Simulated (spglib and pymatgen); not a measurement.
**Ba$_{4}$Ta$_{2}$O$_{9}$ in P6₃/m**

Space group P6₃/m (No. 176); a = b = 6.1235 Å, c = 16.6174 Å, α = β = 90.00°, γ = 120.00°

```
atom  site  symmetry       x       y       z
----  ----  --------  ------  ------  ------
Ba      2a      -6..  0.0000  0.0000  0.2500
Ba      4f       3..  0.3333  0.6667  0.1336
Ba      2b      -3..  0.0000  0.0000  0.0000
Ta      4f       3..  0.6667  0.3333  0.1599
O       6h       m..  0.4753  0.0468  0.2500
O      12i         1  0.3567  0.2461  0.1086
```

The cell is strained by +3 % along [100]; perpendicular directions and fractional coordinates are kept.

Problem. What space group results, and how do the sites split?

Solution. Monoclinic, point group 2/m (order 4, from 12), Pearson symbol mP30. Sites in one of the equivalent settings:

Space group P2₁/m (No. 11); a = c = 6.1700 Å, b = 16.6174 Å, α = γ = 90.00°, β = 118.52°

```csv
atom,site,symmetry,x,y,z
Ba,2e,m,0.0000,0.2500,0.0000
Ba,4f,1,0.6667,0.1336,0.3333
Ba,2a,-1,0.0000,0.0000,0.0000
Ta,4f,1,0.3333,0.1599,0.6667
O,2e,m,0.4753,0.7500,0.0468
O,2e,m,0.4285,0.2500,0.4753
O,2e,m,0.0468,0.2500,0.5715
O,4f,1,0.1106,0.1086,0.3567
O,4f,1,0.2461,0.1086,0.8894
O,4f,1,0.3567,0.6086,0.2461
```

The structure is the DFT-relaxed one (GGA, GGA+U or r2SCAN) of Materials Project entry mp-1192906. Analysis: spglib and pymatgen, 0.01 Å.
